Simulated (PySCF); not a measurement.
Gas-phase reaction: 5 Ge2H6 + 3 GeHCl = GeHCl3 + 4 Ge3H8

Method: PySCF energies plus ideal-gas RRHO corrections (1 bar). † marks an energy on the PBE0/def2-TZVP geometry and frequencies; other levels use their own. 6-31G* has spherical d functions here. All species are closed-shell singlets. B3LYP is the form with VWN-RPA correlation. Ge: all electrons, no relativistic terms. GeHCl: computed as isolated molecules; such fragments, hydroxides, amides, oligomers or adducts are transient or little studied in the gas. The harmonic model lacks anharmonicity and excited electronic states, which grow with temperature; levels with a mode under 35 cm⁻¹ are left out. Internal rotation in Ge2H6, Ge3H8 is treated as a harmonic vibration of one conformer, which makes the entropy rough.

ΔH° and ΔS° at 298 K: B3LYP/6-31G* -320 kJ, -411 J/K; B3LYP/def2-TZVP† -326 kJ, -417 J/K; BLYP/def2-TZVP† -272 kJ, -417 J/K.

### Question
With the heat capacities included, give log10 K (1 bar) at 500, 800, 1400, 1800, 2000 K from B3LYP/6-31G*, B3LYP/def2-TZVP†, BLYP/def2-TZVP†.

### Answer
| T (K) | B3LYP/6-31G* | B3LYP/def2-TZVP† | BLYP/def2-TZVP† |
|---|---|---|---|
| 500 | 12.2 | 12.5 | 6.8 |
| 800 | 0.2 | 0.2 | -3.3 |
| 1400 | -7.9 | -8.0 | -10.0 |
| 1800 | -10.0 | -10.2 | -11.7 |
| 2000 | -10.8 | -10.9 | -12.3 |
